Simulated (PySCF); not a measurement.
Gas-phase reaction: CH3CCl3 + 2 CH3Cl ⇌ 2 C2H3Cl + 3 HCl

Method: PySCF energies plus ideal-gas RRHO corrections (1 bar). † marks an energy on the PBE0/def2-TZVP geometry and frequencies; other levels use their own. MP2 freezes the core. 6-31G* has spherical d functions here. All species are closed-shell singlets. B3LYP is the form with VWN-RPA correlation. MP2 isn't extrapolated to the basis-set limit; its ΔH°(298 K) is 82.9 kJ in def2-SVP and 89.9 kJ in def2-TZVPP. The harmonic model lacks anharmonicity and excited electronic states, which grow with temperature; levels with a mode under 35 cm⁻¹ are left out. Internal rotation in CH3CCl3 is treated as a harmonic vibration of one conformer, which makes the entropy rough.

ΔH° and ΔS° at 298 K: B3LYP/6-31G* 119 kJ, 300 J/K; BLYP/def2-TZVP† 28 kJ, 300 J/K; HF/def2-TZVP† 35 kJ, 300 J/K; MP2/def2-TZVPP† 90 kJ, 300 J/K.

**Question.** With the heat capacities included, give log10 K (1 bar) at 500, 600, 1000, 1600, 1800 K from B3LYP/6-31G*, BLYP/def2-TZVP†, HF/def2-TZVP†, MP2/def2-TZVPP†.

**Answer.** 
| T (K) | B3LYP/6-31G* | BLYP/def2-TZVP† | HF/def2-TZVP† | MP2/def2-TZVPP† |
|---|---|---|---|---|
| 500 | 3.4 | 12.8 | 12.1 | 6.4 |
| 600 | 5.5 | 13.4 | 12.8 | 8.0 |
| 1000 | 9.7 | 14.4 | 14.1 | 11.2 |
| 1600 | 12.0 | 15.0 | 14.7 | 12.9 |
| 1800 | 12.4 | 15.0 | 14.8 | 13.2 |
